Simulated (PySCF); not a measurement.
Gas-phase reaction: GeH4 + H2 + 2 GeF3 → 3 GeH2F2

Method: PySCF energies plus ideal-gas RRHO corrections (1 bar). † marks an energy on the PBE0/def2-TZVP geometry and frequencies; other levels use their own. MP2 and CCSD(T) freeze the core. 6-31G* has spherical d functions here. Open shells (unrestricted): GeF3 (multiplicity 2); the rest are closed-shell singlets. B3LYP is the form with VWN-RPA correlation. Ge: all electrons, no relativistic terms. GeF3, GeH2F2: computed as isolated molecules; such fragments, hydroxides, amides, oligomers or adducts are transient or little studied in the gas. MP2 isn't extrapolated to the basis-set limit; its ΔH°(298 K) is -289.5 kJ in def2-SVP and -287.8 kJ in def2-TZVPP. CCSD(T) isn't extrapolated to the basis-set limit; its ΔH°(298 K) is -292.6 kJ in def2-SVP and -289.5 kJ in def2-TZVPP. The harmonic model lacks anharmonicity and excited electronic states, which grow with temperature; levels with a mode under 35 cm⁻¹ are left out.

| level | ΔE electronic, kJ | ΔH°(298 K), kJ | ΔS°(298 K), J/K | ΔG°(600 K), kJ |
|---|---|---|---|---|
| B3LYP/6-31G* | -250 | -237 | -118 | -164 |
| BLYP/def2-TZVP† | -238 | -225 | -116 | -153 |
| CCSD(T)/def2-SVP† | -306 | -293 | -116 | -221 |
| CCSD(T)/def2-TZVPP† | -303 | -290 | -116 | -218 |
| HF/def2-TZVP† | -261 | -247 | -116 | -176 |
| M06-2X/def2-TZVP† | -284 | -271 | -116 | -200 |
| MP2/def2-TZVPP† | -301 | -288 | -116 | -217 |
| PBE/def2-TZVP† | -250 | -237 | -116 | -166 |
| PBE0/def2-TZVP | -277 | -264 | -116 | -192 |
| r2SCAN/def2-TZVP† | -260 | -247 | -116 | -176 |
ΔH° is lowest at CCSD(T)/def2-SVP† and highest at BLYP/def2-TZVP†. No reference value is set beside these.
